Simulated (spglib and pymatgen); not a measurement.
Space group P4₂/mnm (No. 136); a = 5.430 Å, b = 5.430 Å, c = 7.382 Å, α = 90.00°, β = 90.00°, γ = 90.00°

| atom | site | symmetry | x | y | z |
|---|---|---|---|---|---|
| Li | 2b | m.mm | 0.0000 | 0.0000 | 0.5000 |
| Sr | 4d | -4.. | 0.0000 | 0.5000 | 0.2500 |
| Co | 2a | m.mm | 0.0000 | 0.0000 | 0.0000 |
| N | 4g | m.2m | 0.2647 | 0.2647 | 0.5000 |

### Question
List all atoms of the conventional cell.

### Answer
12 atoms, in fractional coordinates:

```
atom       x       y       z
----  ------  ------  ------
Li    0.0000  0.0000  0.5000
Li    0.5000  0.5000  0.0000
Sr    0.0000  0.5000  0.2500
Sr    0.0000  0.5000  0.7500
Sr    0.5000  0.0000  0.2500
Sr    0.5000  0.0000  0.7500
Co    0.0000  0.0000  0.0000
Co    0.5000  0.5000  0.5000
N     0.2353  0.7647  0.0000
N     0.2647  0.2647  0.5000
N     0.7353  0.7353  0.5000
N     0.7647  0.2353  0.0000
```

Structure: Materials Project mp-569001, relaxed with DFT. (spglib and pymatgen; tolerance 0.01 Å.)
